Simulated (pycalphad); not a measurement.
An equivalent pycalphad script:

```python
from pycalphad import Database, equilibrium, calculate, variables as v
import numpy as np
db = Database('COST507.tdb')
comps = ['SN', 'ZN', 'VA']
phases = ['BCT_A5', 'HCP_ZN', 'LIQUID']
eq = equilibrium(db, comps, phases, {v.X('ZN'): 0.153, v.T: np.arange(650, 299, -10), v.P: 101325, v.N: 1}, output=['HM', 'SM'])
```

All values are pycalphad results on the COST 507 light-alloy database (1999) (1 atm), not direct measurements. These are 1990s assessments: newer ones move some temperatures and phases. Phase fractions are per mole of atoms.

Results at three of the temperatures:

```
T = 470.00 K, P = 101325 Pa, N = 1 mol of atoms
G = -24548 J/mol, H = 4890 J/mol, S = 62.63 J/(mol K)  (SER reference)
chemical potentials (J/mol): Sn -25251, Zn -20655
phase             fraction      x(Sn)      x(Zn)
BCT_A5              0.8519     0.9941     0.0059
HCP_ZN              0.1481    0.00046     0.9995
```

```
T = 420.00 K, P = 101325 Pa, N = 1 mol of atoms
G = -21498 J/mol, H = 3415 J/mol, S = 59.32 J/(mol K)  (SER reference)
chemical potentials (J/mol): Sn -22120, Zn -18053
phase             fraction      x(Sn)      x(Zn)
BCT_A5              0.8507     0.9957     0.0043
HCP_ZN              0.1493   0.000147     0.9999
```

```
T = 360.00 K, P = 101325 Pa, N = 1 mol of atoms
G = -18068 J/mol, H = 1705 J/mol, S = 54.93 J/(mol K)  (SER reference)
chemical potentials (J/mol): Sn -18597, Zn -15141
phase             fraction      x(Sn)      x(Zn)
BCT_A5              0.8493     0.9973     0.0027
HCP_ZN              0.1507   2.47e-05     1.0000
```

Changes of the phase set, refined by bisection:

```tsv
T (°C)	phases above	phases below
209.4	liquid	hcp (Zn) + liquid
198.5	hcp (Zn) + liquid	bct (Sn) + hcp (Zn)
```

HCP_ZN is hcp (Zn); BCT_A5 is bct (Sn).
